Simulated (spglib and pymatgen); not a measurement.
```
CELL_PARAMETERS angstrom
      7.93551    -2.02205     0.00000
      7.93551     2.02205     0.00000
     -7.03257     0.00000     9.29369
ATOMIC_POSITIONS crystal
  Bi 0.70023 0.70023 0.59887
  Bi 0.29977 0.29977 0.40113
  Bi 0.60860 0.60860 0.89382
  Bi 0.39140 0.39140 0.10618
  S  0.65796 0.65796 0.34453
  S  0.34204 0.34204 0.65547
  S  0.21117 0.21117 0.84985
  S  0.78883 0.78883 0.15015
  S  0.07769 0.07769 0.03839
  S  0.92231 0.92231 0.96161
  S  0.96436 0.96436 0.55069
  S  0.03564 0.03564 0.44931
```

Task: Give the reciprocal lattice vectors (with 2π) and the volume of the Brillouin zone.

Result: rows in 1/Å:
```
 0.3959  -1.5537   0.2996
 0.3959   1.5537   0.2996
 0.0000   0.0000   0.6761
```

Zone volume 0.8317 Å⁻³.

Task: Reduce the Γ-centred 6×6×3 Monkhorst–Pack mesh by symmetry and time reversal: how many points are left?

Result: 34 of 108.

The structure is the DFT-relaxed one (GGA, GGA+U or r2SCAN) of Materials Project entry mp-971673. By spglib and pymatgen, symprec 0.01 Å.
